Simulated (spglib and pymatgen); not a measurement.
Simulated powder pattern, Cu Kα, λ = 1.54184 Å (kinematic, ideal powder, no thermal factors, no anomalous dispersion; the 14 strongest lines at most, above 1 %, up to 2θ = 90°):

```
2θ (°)  I/Imax (%)
------  ----------
23.16           34
33.07          100
33.15           62
33.25           34
34.06           94
34.13           60
35.20           34
37.67           34
38.99           22
40.12           72
41.83           69
56.20           21
64.70           29
68.27           23
```

Q: To which candidate does the pattern belong?
A) EuGaCu, C2/m (No. 12), a = 10.1994 Å, b = 4.4950 Å, c = 7.3981 Å, α = γ = 90.00°, β = 133.25°
B) Eu2Al3Ga, R-3m, hexagonal axes (No. 166), a = b = 5.6688 Å, c = 14.0955 Å, α = β = 90.00°, γ = 120.00°
C) YGa3Cu, I-4m2 (No. 119), a = b = 4.0504 Å, c = 10.6601 Å, α = β = γ = 90.00°
D) Pr2Ga3Cu, P3m1 (No. 156), a = b = 4.4008 Å, c = 7.8746 Å, α = β = 90.00°, γ = 120.00°

A: A, EuGaCu, C2/m (No. 12), a = 10.1994 Å, b = 4.4950 Å, c = 7.3981 Å, α = γ = 90.00°, β = 133.25°

Other candidates: YGa3Cu, DFT-relaxed, Materials Project mp-1215945; Eu2Al3Ga, DFT-relaxed, Materials Project mp-1225452; Pr2Ga3Cu, DFT-relaxed, Materials Project mp-1219849.

Structure: Materials Project mp-1225215, relaxed with DFT. (spglib and pymatgen; tolerance 0.01 Å.)
